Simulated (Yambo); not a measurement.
Yambo run on LiYSe2 (space group R-3m, No. 166). The wavefunctions are PBE (stringent potentials; Quantum ESPRESSO, PseudoDojo norm-conserving, 104 Ry, scalar-relativistic) ones on a 4×4×4 mesh (31 occupied bands); a = b = c = 6.786 Å, α = β = γ = 34.39°.

Yambo input:

```
rim_cut
gw0
dyson
el_el_corr
HF_and_locXC
ppa
em1d
RandQpts= 1000000
RandGvec= 1 Ry
EXXRLvcs= 104 Ry
VXCRLvcs= 416 Ry
Chimod= "HARTREE"
% BndsRnXp
 21 | 266 |
%
NGsBlkXp= 7 Ry
% LongDrXp
 1.0 | 1.0 | 1.0 |
%
PPAPntXp= 27.2114 eV
% GbndRnge
 1 | 266 |
%
GTermKind= "BG"
DysSolver= "n"
ExtendOut
% QPkrange
 1 | 1 | 31 | 31 |
 7 | 7 | 31 | 32 |
%
```

k points by index: 1 = Γ, 7 = F.

Resulting energies as the program prints them:

```
#    K-point    Band    Eo [eV]    E [eV]    E-Eo [eV]    Vxc [eV]    Vnlxc [eV]    Sc|Eo [eV]    Sc|E [eV]    dSc/dw|Eo [eV]    Re(Z)    Im(Z)
#
    1    31    0.000000    -0.616703    -0.616703    -14.23359    -16.44183    1.434091    1.591529    -6.945762    0.796650    -0.001398
    7    31    -1.218067    -1.996910    -0.778843    -13.22892    -16.00693    1.794352    1.999166    -7.154881    0.791803    -0.001364
    7    32    1.422905    1.794120    0.371215    -10.69187    -6.347042    -3.886761    -3.973617    -6.364798    0.810435    -0.001353
```
(The two width columns are left out.) Convergence of these settings isn't established.

Spin-orbit coupling is not included.

Geometry relaxed with PBEsol.

The structure is a Materials Project entry; no match was found in the copy of COD used, and its stability was not checked.
